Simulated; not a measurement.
**Bethe-Salpeter calculation for Sr3AlN3 (P6_3/m)**

How strongly are electron and hole bound in Sr3AlN3 (P6_3/m), and what does that do to ε₂?

Program: an electronic-structure code. Level of theory: G0W0 and the Bethe-Salpeter equation on PBE, plane waves, PAW. Results are calculated unless marked as measured.

### 1. The starting structure

Symmetry: P6_3/m, No. 176, hexagonal system. The conventional cell has a = 7.661 Å, b = 7.661 Å, c = 5.396 Å, α = 90.00°, β = 90.00°, γ = 120.00°. Nearest to Sr lie 5 N at 2.55 to 2.83 Å. Al has 3 N at 1.86 Å nearest. Nearest to N lie 1 Al at 1.86 Å and 5 Sr at 2.55 to 2.83 Å. Farther neighbours and most contacts between anions are not listed.

Structure file:

```xyz
14
Lattice="7.6614 0.0000 0.0000 -3.8307 6.6350 0.0000 0.0000 0.0000 5.3959" Properties=species:S:1:pos:R:3 pbc="T T T"
Sr    4.6543    4.2507    1.3490
Sr    5.1848    0.4789    1.3490
Sr    1.6531    1.9054    1.3490
Sr   -0.8236    2.3843    4.0469
Sr   -1.3541    6.1561    4.0469
Sr    2.1777    4.7296    4.0469
Al    3.8307    2.2117    4.0469
Al    0.0000    4.4233    1.3490
N     4.5906    3.9113    4.0469
N     4.9227    0.7038    4.0469
N     1.9788    2.0199    4.0469
N    -0.7599    2.7236    1.3490
N    -1.0920    5.9312    1.3490
N     1.8519    4.6151    1.3490
```

The cell and positions are those that the Materials Project relaxed with its own functionals (PBE, PBE+U or r2SCAN), kept fixed.

### 2. The shift of the conduction bands

Now the one-shot GW correction: screening in the RPA, then the self-energy of the levels asked for. This step takes PAW set soft_1 files.

This step: G0W0 on PBE, plane waves, PAW; PAW set soft_1.

File input.yaml:

```yaml
crystal:
  lattice:
    - [7.6614142586, 0.0, 0.0]
    - [-3.8307071293, 6.6349793769, 0.0]
    - [0.0, 0.0, 5.395857]
  atoms:
    - { symbol: Sr, position: [0.927824, 0.640649, 0.25] }
    - { symbol: Sr, position: [0.712825, 0.072176, 0.25] }
    - { symbol: Sr, position: [0.359351, 0.287175, 0.25] }
    - { symbol: Sr, position: [0.072176, 0.359351, 0.75] }
    - { symbol: Sr, position: [0.287175, 0.927824, 0.75] }
    - { symbol: Sr, position: [0.640649, 0.712825, 0.75] }
    - { symbol: Al, position: [0.66666667, 0.33333333, 0.75] }
    - { symbol: Al, position: [0.33333333, 0.66666667, 0.25] }
    - { symbol: "N", position: [0.893933, 0.589504, 0.75] }
    - { symbol: "N", position: [0.695571, 0.106067, 0.75] }
    - { symbol: "N", position: [0.410496, 0.304429, 0.75] }
    - { symbol: "N", position: [0.106067, 0.410496, 0.25] }
    - { symbol: "N", position: [0.304429, 0.893933, 0.25] }
    - { symbol: "N", position: [0.589504, 0.695571, 0.25] }
kpoints:
  mp_grid: { grid: [3, 3, 4] }
hamiltonian:
  xc: pbe
  pseudopotentials: { kind: paw, paw: { folder: soft_1 } }
scf:
  occupations: { method: fixed }
gw:
  n_empty_bands: 1031
  ecut_chi: 140.0
  qp_bands: [v4, c4]
  qp_kpoints: band_edges
  screening: { model: contour_deformation }
```

Launch:

```bash
dft run input.yaml --threads 2 --pin off --max-ram 92160MiB --backend cuda --events-out ev --progress --plain --runs-dir out --devices 1 --max-vram 13GiB
```

Numbers of over 12 decimals in the logs are rounded to 6 here.

Log:

```text
GPUs: using 1 of 1 available (devices: 1).
Engine: dft, x86_64-unknown-linux-gnu
Pseudopotentials: kind: paw
Pseudopotential: Sr, paw, valence charge 10, recommended cutoff 420 eV (normal), soft_1/Sr.paw
Pseudopotential: Al, paw, valence charge 3, recommended cutoff 420 eV (normal), soft_1/Al.paw
Pseudopotential: N, paw, valence charge 5, recommended cutoff 420 eV (normal), soft_1/N.paw
Functional definition: PBE
  parameter kappa = 0.804
  parameter beta = 0.066725
  exchange = pbe_x(kappa = kappa, mu = beta*pi^2/3)
  correlation = pbe_c(beta = beta)
device memory: the entry about to start is reckoned to put 3.1 GiB on a device that reports 36.2 GiB free (of which the cap on the GPU budget leaves the run 13.0 GiB)
GPU FFT provider: cuFFT
GPU libraries: cuBLAS 13.8.2, cuFFT 12.4.0, cuSOLVER 12.3.4
Crystal: 14 atoms, lattice volume = 274.289 Å³
Basis set: ecut = 420 eV, 5329 PW (Γ)
Bands: 62, of which v1, the nominal top of the filled ones, is band 48 counted from 1 (47 counted from 0)
Symmetry: 12 space group operations
Space group: P63/m (ITA 176), of the structure as read, at distance tolerance 6.5e-5 Å
k-points: 9 of 36
Non-local potential: Sr, projectors of the file, l = 0: 3, l = 1: 2, l = 2: 2
Non-local potential: Al, projectors of the file, l = 0: 2, l = 1: 2, l = 2: 1
Non-local potential: N, projectors of the file, l = 0: 2, l = 1: 2, l = 2: 1
PAW form: soft (Blöchl's): semilocal exchange-correlation on the pseudo side does not see the compensation charge
PAW one-centre angular grid: Sr, 110 points (default); XC on 64 Gauss nodes
PAW one-centre angular grid: Al, 110 points (default); XC on 64 Gauss nodes
[...]
k-point 8: bands = [... 44 lower, 6.7300, 6.7300, 6.7454, 6.7454, 9.2469, 9.2469, 9.8341, 9.8341, ... 10 higher]
--- G₀W₀: contour deformation, 8 samples at zero and on the imaginary axis and 2 off it, 36 q-points, 1031 empty bands' worth ---
  eigenvalues of the whole cell's RPA ε∞ on this k-mesh (on a slab, of 1 + 4πα/V) = 4.9016, 8.5736, 8.5736; static W/v taken at q = 0 is 0.136417
  bands read: the sum over 1079 bands ends inside a degenerate multiplet in 5 slots, whose members it reads at an even weight; the widest, k=2: bands 1077 to 1080 (counted from 1) at 3/4 each
  gw.qp_kpoints: band_edges: 9 of 9 stored k-points solved, in 1 pass; an edge of the gap read off the rows below is read off those points alone
    ik  band        ε_KS         Σx   Σc(E_QP)       V_xc       Z   E_QP_lin       E_QP  E_QP is
     0    45      6.9914   -18.9744     3.0501   -15.4722  0.6723     6.5185     6.5394  root
     0    46      7.1741   -19.3384     2.8510   -16.0536  0.6765     6.7232     6.7403  root
     0    47      7.1741   -19.3384     2.8510   -16.0536  0.6765     6.7232     6.7403  root
     0    48      7.2606   -19.7352     3.0711   -16.2552  0.6738     6.8373     6.8518  root
     0    49      7.7569    -6.6518    -3.0598    -9.7383  0.7515     7.7837     7.7836  root
     0    50      9.5315    -6.9613    -3.9333   -11.0574  0.7160     9.6958     9.6942  root
     0    51      9.5575    -5.8264    -3.8735    -9.9110  0.7451     9.7711     9.7686  root
     0    52      9.9305    -5.2965    -4.0461    -9.3903  0.7098     9.9784     9.9781  root
[...]
8    49      9.2469    -6.9834    -3.8266   -11.0075  0.7237     9.4467     9.4444  root
     8    50      9.2469    -6.9834    -3.8266   -11.0075  0.7237     9.4467     9.4444  root
     8    51      9.8341    -5.3487    -3.8612    -9.3265  0.7284     9.9516     9.9507  root
     8    52      9.8341    -5.3487    -3.8612    -9.3265  0.7284     9.9516     9.9507  root
[key lines of the parts left out:]
SCF converged after 9 iterations
Free energy (F): -24655.477666 eV
Fermi energy:    7.260647 eV
```

It took 69 s on 1 × NVIDIA H100 80GB HBM3 (shared by 6 runs) with 2 threads of AMD EPYC 7R13 (Zen 3), shared host; peak memory 3.9 GiB.

This step gave:

```yaml
bands_summed: 1079
rpa_eps_infinity_on_this_mesh_eigenvalues: 4.902, 8.574, 8.574
plane_waves_in_the_screening_matrix: 1037
q_points_in_the_mesh: 36
g0w0_gap_on_the_mesh: 0.9319 eV
k_of_the_valence_top: 0, 0, 0
k_of_the_conduction_bottom: 0, 0, 0
starting_gap_on_the_mesh: 0.4963 eV
z_at_the_valence_top: 0.6738
z_at_the_conduction_bottom: 0.7515
least_direct_g0w0_gap_on_the_computed_points: 0.9319 eV
```

The gap on the mesh goes from 0.50 eV to 0.93 eV, a correction of +0.44 eV. Between the two edge states, bare exchange in place of the xc potential would open the gap by 6.57 eV, and correlation takes back 6.13 eV.

The least gap on the mesh changes by +0.436 eV; this is taken as a rigid shift (scissors) of the empty bands in the next step.

### 3. Excitons and spectrum

Optical absorption needs the electron-hole interaction, solved here in a basis of vertical transitions on the mesh. The screening is rebuilt for this mesh, statically, with 445 empty bands and 150 eV, which need not match the G0W0 run that gave the shift.

This step: Bethe-Salpeter equation with static RPA screening on PBE, plane waves, PAW; PAW set soft_1.

input.yaml, as its differences from that of step 2:

```diff
@@ -21,3 +21,3 @@
 kpoints:
-  mp_grid: { grid: [3, 3, 4] }
+  mp_grid: { grid: [6, 6, 4] }
 hamiltonian:
@@ -28,6 +28,14 @@
 gw:
-  n_empty_bands: 1031
-  ecut_chi: 140.0
-  qp_bands: [v4, c4]
-  qp_kpoints: band_edges
-  screening: { model: contour_deformation }
+  n_empty_bands: 445
+  ecut_chi: 150
+  qp_bands: [v1, c1]
+  qp_kpoints: []
+  bse:
+    transition_bands: [v7, c8]
+    qp_source: scissors
+    spin: both
+    broadening: 0.15
+    e_max: 7
+    de: 0.05
+    n_excitons: 12
+    scissors: 0.436
```

Log:

```text
GPUs: using 1 of 1 available (devices: 1).
[...]
GPU FFT provider: cuFFT
GPU libraries: cuBLAS 13.8.2, cuFFT 12.4.0, cuSOLVER 12.3.4
Crystal: 14 atoms, lattice volume = 274.289 Å³
Basis set: ecut = 420 eV, 5329 PW (Γ)
Bands: 62, of which v1, the nominal top of the filled ones, is band 48 counted from 1 (47 counted from 0)
Symmetry: 12 space group operations
[...]
k-points: 24 of 144
[...]
GPU buffer pool allocated for 116640 grid points (all kernels)
[...]
SCF iter   1: F=—  HF=-24658.072172 eV  |F-HF|=—  |Δ(HF+E_count)|=         —  Δρ=4.28e-2  dr2=9.61e0  ethr=3.10e-3  ⟨swp⟩=6.0  Hψ=5654  notcnv=0  defer=264
[...]
SCF iter   9: F=-24655.482964 eV  HF=-24655.482964 eV  |F-HF|=1.06e-8  |Δ(HF+E_count)|=   6.93e-7  Δρ=3.81e-6  dr2=6.49e-8  ethr=1.04e-10  ⟨swp⟩=18.5  Hψ=11176  notcnv=0
SCF 1 converged in 9 iterations: F = -24655.482964 eV  dr2 = 6.49e-8
[...]
NSCF: frozen V_eff on 24 k-points
[...]
G₀W₀ screening: q 1/24
[... further progress lines ...]
BSE kernel: spin channel 1/2
BSE solve: spin channel 1/2
BSE kernel: spin channel 2/2
BSE solve: spin channel 2/2
SCF converged after 9 iterations
Free energy (F): -24655.482964 eV
[...]
Internal energy: -24655.482964 eV  (E = F + TS)
E sigma→0 (E₀):  -24655.482964 eV
Fermi energy:    7.258396 eV
[...]
--- Band table (eV; the first three rows and the last of 24) ---
  k-point 0: bands = [... 44 lower, 6.9893, 7.1723, 7.1723, 7.2584, 7.7560, 9.5304, 9.5571, 9.9290, ... 10 higher]
  k-point 1: bands = [... 44 lower, 6.8990, 6.8990, 6.9645, 7.1488, 8.4199, 9.3080, 9.6158, 9.9549, ... 10 higher]
  k-point 2: bands = [... 44 lower, 6.7812, 6.7812, 6.9905, 6.9905, 9.1100, 9.1100, 9.6344, 9.6344, ... 10 higher]
  k-point 23: bands = [... 44 lower, 6.7280, 6.7280, 6.7434, 6.7434, 9.2460, 9.2460, 9.8329, 9.8329, ... 10 higher]
--- G₀W₀: static screening alone, 144 q-points, 445 empty bands' worth ---
[...]
no quasiparticle row is asked (gw.qp_kpoints: []): no self-energy is formed
--- BSE, the full Hamiltonian: transition bands 42..56 (1-based), QP source scissors Δ = 0.4360 eV, η = 0.1500 eV ---
  direct gap over the transition bands E_g = 0.9336 eV
  independent-particle ε₂ (isotropic): the first peak in photon energy that reaches 0.5 of the largest value on the photon grid stands at 2.3000 eV
  singlet: D = 8462 transitions (at most N_k N_v N_c = 144·10·10), matrices of 159.50 MB by symmetry, their asymmetry as assembled 3.33e-17
    solver: dense (8462 poles)
    ε₂ (isotropic): the first peak in photon energy that reaches 0.5 of the largest value on the photon grid stands at 1.1000 eV
    lowest excitons Ω (binding E_g − Ω): Ω1 = 0.7642 eV (0.1694 eV) Ω2 = 0.8483 eV (0.0852 eV) Ω3 = 0.8483 eV (0.0852 eV)
  triplet (exchange-off; dark — its exciton energies are the physical product): D = 8462 transitions (at most N_k N_v N_c = 144·10·10), matrices of 159.50 MB by symmetry, their asymmetry as assembled 3.33e-17
    solver: dense (8462 poles)
[...]
```

Wall time 4.5 min (1 × NVIDIA H100 80GB HBM3 (shared by 6 runs) with 2 threads); peak memory 7 GiB.

bse_excitons_triplet.tsv:

```text
# bse excitons: channel = triplet (dark — its exciton energies are the physical product), n_excitons = 12 (ranked ascending in energy_ev)
# transition_bands = [42, 56] (1-based inclusive; [v7, c8]), kernel dimension D = 8462 (at most N_k N_v N_c = 144 x 10 x 10), memory of the matrices that symmetry leaves = 159502240 bytes
# qp_source = scissors, shift_ev = 0.436000
# broadening_ev = 0.150000
# hamiltonian = full (excitation and de-excitation coupled)
# exchange_cutoff = none
# solver = dense
# direct_gap_ev = 0.933564
# matrix_asymmetry = 3.331746e-17
# rank	energy_ev	weight_ang2	binding_ev
1	0.759491	0.000000e0	0.174073
2	0.845812	0.000000e0	0.087752
3	0.845812	0.000000e0	0.087752
4	1.026203	0.000000e0	-0.092639
5	1.104018	1.445646e1	-0.170454
6	1.104018	1.445646e1	-0.170454
7	1.131236	0.000000e0	-0.197672
8	1.190280	0.000000e0	-0.256716
9	1.190280	0.000000e0	-0.256716
10	1.191856	0.000000e0	-0.258292
11	1.191856	0.000000e0	-0.258292
12	1.236388	0.000000e0	-0.302824
```

Numbers from this step:

| Property | Result |
| --- | --- |
| RPA ε∞ on this mesh (eigenvalues) | 4.909, 7.097, 7.097 |
| lowest singlet exciton | 0.7642 eV |
| binding of the lowest state below the direct gap | 0.1694 eV |
| first strong exciton (over a fiftieth of the strongest listed) | 1.107 eV |
| direct gap of the transition levels | 0.9336 eV |
| transitions in the window | 8462 |
| lowest triplet exciton | 0.7595 eV |
| triplet binding | 0.1741 eV |

The binding is 0.87 times the screened Coulomb term of one mesh cell (0.19 eV), so it is not shown settled.

The lowest singlet stands at 0.764 eV, 0.169 eV under the least direct gap on its mesh.

Singlet. Lines of the exciton spectrum (strongest = 100):

```tsv
position (eV)	lines merged	label	weight, relative
0.764	1	binding 0.169 eV	0.0
0.848	2	binding 0.085 eV	0.0
1.033	1	0.100 eV above the gap	0.0
1.107	2	0.173 eV above the gap	100
1.143	1	0.209 eV above the gap	0.0
1.197	2	0.263 eV above the gap	0.0
1.202	2	0.268 eV above the gap	0.0
1.241	1	0.307 eV above the gap	0.0
```

Labels count from the least direct gap. A state built on deeper or higher bands can be bound though it lies near or above that gap.

The ε₂ has structure finer than the step of the table below, so its rows give means over 0.5 eV, whole bins alone (the curve runs from 0 to 7 eV). Peaks (eV: height): BSE xx=yy 1.10: 2.92, 2.95: 4.46, 4.55: 2.08; BSE zz 2.35: 1.62, 3.75: 2.10, 4.45: 1.83; no interaction, no local fields xx=yy 2.80: 4.78; no interaction, no local fields zz 2.85: 1.44, 4.10: 1.95, 4.90: 2.27.

Lorentzian half-width 0.15 eV; transition window only. Limits: finite bands, cutoff and mesh; no spin-orbit coupling; exciton not shown settled in the k mesh. The ε₂ by photon energy; means over each step:

```tsv
photon energy (eV)	BSE xx=yy	BSE zz	no interaction, no local fields xx=yy	no interaction, no local fields zz
0.5	0.253	0.0304	0.119	0.0175
1.0	1.83	0.100	0.748	0.0474
1.5	2.94	0.536	1.80	0.190
2.0	4.02	1.22	2.65	0.616
2.5	3.96	1.55	3.89	1.13
3.0	4.04	1.38	4.44	1.32
3.5	2.72	1.46	4.19	1.38
4.0	1.55	1.65	2.64	1.68
4.5	1.88	1.66	1.86	1.63
5.0	1.29	0.855	2.16	1.93
5.5	0.793	0.244	1.28	0.729
6.0	0.350	0.0874	0.786	0.175
6.5	0.117	0.0444	0.323	0.0784
```

### 4. What came out

```yaml
direct_gap_of_the_transition_levels: 0.934 eV
lowest_singlet_exciton: 0.764 eV (not shown settled in the k mesh)
binding_of_the_lowest_state_below_the_direct_gap: 0.169 eV (not shown settled in the k mesh)
first_strong_exciton_over_a_fiftieth_of_the_strongest_listed: 1.107 eV (not shown settled in the k mesh)
lowest_triplet_exciton: 0.759 eV (not shown settled in the k mesh)
bse_settings: 6×6×4 mesh, bands v7 to c8, scissors 0.436 eV, screening to 150 eV, broadening 0.15 eV
known_limits: not at the basis limit; no spin-orbit coupling; coarse k mesh
```

The lowest singlet lies at 0.764 eV, 0.169 eV below the direct gap of 0.934 eV; it is dark (under 2 % of the strongest listed), and the first strong state is at 1.107 eV, above the gap. The lowest triplet lies 5 meV below the lowest singlet, which need not be its partner. Averaged over the axes and within the window, the tallest peak of ε₂ lies at 2.8 eV without the electron-hole interaction and at 3.0 eV with it (not always the same feature), and its height goes from 3.7 to 3.4; the share of the area under ε₂ that lies below the direct gap goes from 1 % (broadening alone) to 2 %. One cell of this mesh carries a screened Coulomb term of about 0.19 eV (Madelung constant of a cube times e² over ε∞ and the supercell's size, a rough estimate for this lattice), and the binding is 0.87 times that, so much of it may be the mesh's own, and it is not shown settled. A rigid shift treats all transitions alike. In the G0W0 table the openings from the upper filled bands to the empty bands at the same k run from +0.44 to +0.69 eV (median +0.60), where the shift is +0.44 eV, so peaks stand off by such differences. Screening is static and electronic alone, with no phonons, and the spectrum holds only transitions inside the band window. The 3×3×4 mesh is coarse for this cell (its supercell is 22 Å along the shortest edge). The RPA ε∞ on it, from the PBE start, is 4.90 and 8.57; such meshes misread the long-range screening, most where the gap is narrow. The many-body steps are scalar-relativistic: spin-orbit coupling is not in them.

[Paths, hosts, dates, memory and timing lines, banners, echoed tables and standing remarks are left out of the program output.]

[Logs are printed without paths, hosts, clocks, repeated set-up lines and the standing remarks that a program may print on its own settings, such as how far it seeks lower states.]

[Runs of the session that timed out or met a known fault of the program may be left out.]

[Cells called generated may have been cut or substituted from an entry of the Crystallography Open Database or the Materials Project.]

[Hosts, paths, dates, database ids (printed as entryN), source tags and the programs' standing remarks are cut or masked in the printed files.]
